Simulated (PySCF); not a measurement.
Gas-phase reaction: 2 GaF + 2 GaI3 + Ga2O = 6 GaI + F2O

Energies from PySCF, thermal terms from the rigid-rotor harmonic-oscillator model, ideal gas at 1 bar. † marks an energy on the PBE0/def2-TZVP geometry and frequencies; other levels use their own. CCSD(T) freezes the core. All species are closed-shell singlets. B3LYP is the form with VWN-RPA correlation. I: scalar-relativistic def2 core potential, no spin-orbit coupling. Ga: all electrons, no relativistic terms. CCSD(T) isn't extrapolated to the basis-set limit.

CCSD(T)/def2-SVP† gives ΔH°(298 K) = 1114 kJ.

### Question
What do B3LYP/def2-TZVP†, PBE/def2-SVP, CCSD(T)/def2-TZVPP† give?

### Answer
B3LYP/def2-TZVP†: 996 kJ; PBE/def2-SVP: 971 kJ; CCSD(T)/def2-TZVPP†: 1139 kJ. For scale, ΔH°(298 K) is 1114 kJ at this level, 1082 kJ at ωB97M-V/def2-TZVP†, and runs from 928 to 1239 kJ over the 18 levels computed.
